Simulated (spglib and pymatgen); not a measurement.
Film: EuCdPb, P6₃mc (No. 186), a = b = 5.0315 Å, c = 7.9783 Å, α = β = 90.00°, γ = 120.00°.

Substrate: AlN, P6₃mc (No. 186), a = b = 3.1286 Å, c = 5.0170 Å, α = β = 90.00°, γ = 120.00°; face (100).

**Question.** How well do low-index faces of EuCdPb match AlN (100)? Give a small common cell within about 3 % in length and 1 % in angle.

**Answer.** This is not unique; one that fits is lattice matching after Zur and McGill, cells up to 250 Å², about 3 % in length and 1 % in angle, strain as put on the film; geometry alone, chemistry at the interface ignored.

```
film face  film meshes  substrate meshes  area (Å²)  side 1 (Å)  side 2 (Å)  angle (°)  strain 1 (%)  strain 2 (%)
---------  -----------  ----------------  ---------  ----------  ----------  ---------  ------------  ------------
(001)                8                11      172.7        5.02       34.41       90.0          -0.3          -1.3
(100)                2                 5       78.5        5.02       15.64       90.0          -0.3          -2.0
(110)                3                13      204.0        8.02       25.44       89.2          +0.5          -2.7
(101)                4                12      188.4       10.03       19.43       75.0          -0.3          +3.0
```

AlN: The structure is the DFT-relaxed one (GGA, GGA+U or r2SCAN) of Materials Project entry mp-661.

Coordinates from mp-1018696 of the Materials Project (computed, not measured). By spglib and pymatgen, symprec 0.01 Å.
